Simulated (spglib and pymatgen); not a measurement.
**TmMg₃ in P6₃/mmc**

Space group P6₃/mmc (No. 194); a = b = 6.6061 Å, c = 5.1403 Å, α = β = 90.00°, γ = 120.00°

| atom | site | symmetry | x | y | z |
|---|---|---|---|---|---|
| Tm | 2d | -6m2 | 0.6667 | 0.3333 | 0.2500 |
| Mg | 6h | mm2 | 0.1635 | 0.3270 | 0.2500 |

**Question.** Generate every atomic position in the conventional cell.

**Answer.** 8 atoms, in fractional coordinates:

| atom | x | y | z |
|---|---|---|---|
| Tm | 0.3333 | 0.6667 | 0.7500 |
| Tm | 0.6667 | 0.3333 | 0.2500 |
| Mg | 0.1635 | 0.3270 | 0.2500 |
| Mg | 0.1635 | 0.8365 | 0.2500 |
| Mg | 0.3270 | 0.1635 | 0.7500 |
| Mg | 0.6730 | 0.8365 | 0.2500 |
| Mg | 0.8365 | 0.1635 | 0.7500 |
| Mg | 0.8365 | 0.6730 | 0.7500 |

The structure is the DFT-relaxed one (GGA, GGA+U or r2SCAN) of Materials Project entry mp-971920. Worked out with spglib and pymatgen to 0.01 Å.
